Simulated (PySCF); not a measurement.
Gas-phase reaction: Ga2H6 + 3 O2 → 2 Ga(OH)3

Method: PySCF energies plus ideal-gas RRHO corrections (1 bar). † marks an energy on the PBE0/def2-TZVP geometry and frequencies; other levels use their own. MP2 freezes the core. Open shells (unrestricted): O2 (multiplicity 3); the rest are closed-shell singlets. Ga: all electrons, no relativistic terms. Ga2H6, Ga(OH)3: computed as isolated molecules; such fragments, hydroxides, amides, oligomers or adducts are transient or little studied in the gas. MP2 isn't extrapolated to the basis-set limit.

MP2/def2-TZVPP† gives ΔH°(298 K) = -1726 kJ.

Task: What do PBE0/def2-TZVP, PBE0/def2-SVP†, MP2/def2-SVP† give?

Result: PBE0/def2-TZVP: -1488 kJ; PBE0/def2-SVP†: -1428 kJ; MP2/def2-SVP†: -1580 kJ. For scale, ΔH°(298 K) is -1726 kJ at this level, -1562 kJ at ωB97M-V/def2-TZVP†, and runs from -1726 to -1267 kJ over the 19 levels computed.
